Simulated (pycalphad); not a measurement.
An equivalent pycalphad script:

```python
from pycalphad import Database, equilibrium, calculate, variables as v
import numpy as np
db = Database('COST507.tdb')
comps = ['ZN', 'CU', 'VA']
phases = ['BCC_B2', 'CUZN_GAMMA', 'FCC_A1', 'HCP_A3', 'HCP_ZN', 'LIQUID']
eq = equilibrium(db, comps, phases, {v.X('CU'): 0.78, v.T: np.arange(1450, 349, -50), v.P: 101325, v.N: 1}, output=['HM', 'SM'])
```

CALPHAD calculation (pycalphad, COST 507 light-alloy database (1999)), 1 atm. No gas phase is included, though pure Zn would boil below 1177 °C. The data set is of 1999 and partly superseded. Phase fractions are per mole of atoms. Diffusion is slow at the low end, where real alloys seldom reach equilibrium.

Results at three of the temperatures:

```
T = 750.00 K, P = 101325 Pa, N = 1 mol of atoms
G = -41067 J/mol, H = 6067 J/mol, S = 62.84 J/(mol K)  (SER reference)
chemical potentials (J/mol): Zn -67223, Cu -33689
phase             fraction      x(Zn)      x(Cu)
FCC_A1              1.0000     0.2200     0.7800
```

```
T = 550.00 K, P = 101325 Pa, N = 1 mol of atoms
G = -29312 J/mol, H = 574 J/mol, S = 54.34 J/(mol K)  (SER reference)
chemical potentials (J/mol): Zn -53185, Cu -22578
phase             fraction      x(Zn)      x(Cu)
FCC_A1              1.0000     0.2200     0.7800
```

```
T = 450.00 K, P = 101325 Pa, N = 1 mol of atoms
G = -24135 J/mol, H = -2067 J/mol, S = 49.04 J/(mol K)  (SER reference)
chemical potentials (J/mol): Zn -46901, Cu -17714
phase             fraction      x(Zn)      x(Cu)
FCC_A1              1.0000     0.2200     0.7800
```

Changes of the phase set, refined by bisection:

| T (°C) | phases above | phases below |
|---|---|---|
| 989.3 | liquid | fcc + liquid |
| 964.6 | fcc + liquid | fcc |

FCC_A1 is fcc. In Cu-Zn the hcp model also describes the ε phase near CuZn₄.
